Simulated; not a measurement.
Input for the program: R-PBE0/def2-TZVPP on C2H8BN (SMILES CB(C)N).

Input for the program:
```yaml
crystal:
  periodic: [false, false, false]
  atoms:
    - {symbol: C, position_ang: [1.30170251, 0.73072893, -0.36805957]}
    - {symbol: B, position_ang: [0.02017230, -0.18488528, -0.23800270]}
    - {symbol: C, position_ang: [-1.42698872, 0.41763431, -0.43870101]}
    - {symbol: N, position_ang: [0.16861142, -1.54543993, 0.05824109]}
    - {symbol: H, position_ang: [2.24567478, 0.20330830, -0.20879716]}
    - {symbol: H, position_ang: [1.25945091, 1.55849001, 0.34722436]}
    - {symbol: H, position_ang: [1.34496418, 1.19672515, -1.35779748]}
    - {symbol: H, position_ang: [-1.60970363, 1.22954225, 0.27265212]}
    - {symbol: H, position_ang: [-1.52406442, 0.86716560, -1.43223329]}
    - {symbol: H, position_ang: [-2.23396168, -0.31062622, -0.32446164]}
    - {symbol: H, position_ang: [1.06346551, -1.98534715, 0.19656314]}
    - {symbol: H, position_ang: [-0.60932315, -2.17729598, 0.15307054]}
basis:
  gaussian:
    orbitals: def2-TZVPP
hamiltonian:
  xc: {name: PBE0}
scf: {lower_state_search: off}
```

Output:

```
WARN dft: RAYON_NUM_THREADS=1 ignored (pool sized by the plan → 1); use --threads N
Functional definition: PBE0
these checks for a lower state are left out or cut short: stability, starts, cluster_reference, orbital_swaps, neighbouring_geometries, increment
integrals: 0.12 GiB planned
1156 factors; their error is unknown
mean field: 1.24 GiB planned
mean field evaluation 1: about -4355.7556 eV, gradient 7.9e1 eV
mean field evaluation 2: about -4349.6979 eV, gradient 9.0e1 eV
mean field evaluation 4: about -4368.9479 eV, gradient 4.9e0 eV
mean field evaluation 8: about -4369.0040 eV, gradient 1.7e-2 eV
mean field evaluation 16: about -4368.9980 eV, gradient 1.3e-5 eV
mean field -4368.99796472 eV, -160.5577137902 hartree, gradient 4.4e-6 eV, S^2 0.000000; 0 other end points of the search recorded, 0 dependent functions left out
reference -4368.99799703 eV, -160.5577149777 hartree; 16, 16 occupied and 220, 220 virtual orbitals, 1156 factors
Total energy: -4368.99799703 eV, -160.5577149777 hartree
Checks for a lower state left out: stability, starts, cluster_reference, orbital_swaps, neighbouring_geometries, increment
```

The run converged.

Cost: very roughly 2.2 core-seconds.
